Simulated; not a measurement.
# Direct or indirect: NaScTe2 (R-3m)

```yaml
crystal:
  lattice:
    - [2.11085, 1.21870, 7.51147]
    - [-2.11085, 1.21870, 7.51147]
    - [0.00000, -2.43740, 7.51147]
  atoms:
    - { symbol: Te, position: [0.75990, 0.75990, 0.75990] }
    - { symbol: Te, position: [0.24010, 0.24010, 0.24010] }
    - { symbol: Sc, position: [0.50000, 0.50000, 0.50000] }
    - { symbol: Na, position: [0.00000, 0.00000, 0.00000] }
```

Method: LDA, independent particles, without spin-orbit coupling, line width 0.1 eV (Gaussian). The band structure gives a fundamental gap of 0.58 eV. The spectrum of vertical transitions near the edge:

```
E (eV)  Im ε, E ∥ xy  Im ε, E ∥ z
  0.12          0.00         0.00
  0.24          0.00         0.00
  0.36          0.00         0.00
  0.48          0.00         0.00
  0.60          0.00         0.00
  0.72          0.00         0.00
  0.84          0.00         0.00
  0.96          0.02         0.00
  1.08          0.80         0.01
  1.20          4.39         0.04
  1.32          7.82         0.07
  1.44          9.18         0.14
  1.56         10.12         0.86
  1.68         10.84         2.70
  1.80         12.05         4.71
  1.92         14.88         5.67
  2.04         17.12         6.10
  2.16         12.42         5.99
  2.28          7.95         5.75
  2.40          6.17         5.57
```

(1) Is the gap direct or indirect, and about where do vertical transitions set in?

Answers

(1) Indirect, by the band path, whose least direct gap is 1.13 eV. The curves fit this: they stay near zero above 0.58 eV and rise only from about 1.1 eV, though a forbidden direct transition would look alike. Lines are broadened by 0.1 eV, which spreads the edge, and phonons, which would give weak absorption from the fundamental gap up, are left out.

Measured cost of the runs behind these results (LDA, NaScTe2, 4 atoms, k-mesh 7×7×7, cutoff 420 eV), all on 4 threads of Intel Xeon at 2.70GHz, shared host:

| run | dense mesh | wall time |
| --- | --- | --- |
| SCF and bands | – | 4.8 s |
| SCF and optical response | 6×6×6 | 48 s |

[Logs are printed without paths, hosts, clocks, repeated set-up lines and the standing remarks that a program may print on its own settings, such as how far it seeks lower states.]
